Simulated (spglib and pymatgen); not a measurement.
A powder of DyBi is cubic.

Simulated powder pattern, Cu Kα, λ = 1.54184 Å (kinematic, ideal powder, no thermal factors, no anomalous dispersion; the 18 strongest lines at most, above 1 %, up to 2θ = 90°):

```json
[
 {"2θ (°)": "24.44", "I/Imax (%)": "2.8"},
 {"2θ (°)": "28.29", "I/Imax (%)": "100"},
 {"2θ (°)": "40.44", "I/Imax (%)": "79"},
 {"2θ (°)": "47.81", "I/Imax (%)": "1.5"},
 {"2θ (°)": "50.08", "I/Imax (%)": "29"},
 {"2θ (°)": "58.52", "I/Imax (%)": "14"},
 {"2θ (°)": "66.24", "I/Imax (%)": "38"},
 {"2θ (°)": "73.54", "I/Imax (%)": "28"},
 {"2θ (°)": "87.45", "I/Imax (%)": "9.3"}
]
```

Task: Assign Miller indices and find the cell.

Result: With 1/d² = (h² + k² + l²)/a², the values of sin²θ stand in the ratios 3 : 4 : 8 : 11 : 12 : 16 : 20 : 24 : 32. Centring F, a = b = c = 6.309 Å, α = β = γ = 90.00°. Lines: 24.44° (111), 28.29° (200), 40.44° (220), 47.81° (311), 50.08° (222), 58.52° (400), 66.24° (420), 73.54° (422), 87.45° (440). The structure behind the pattern has space group Fm-3m (No. 225); the lines alone need not fix it.

Coordinates from mp-22907 of the Materials Project (computed, not measured). Worked out with spglib and pymatgen to 0.01 Å.
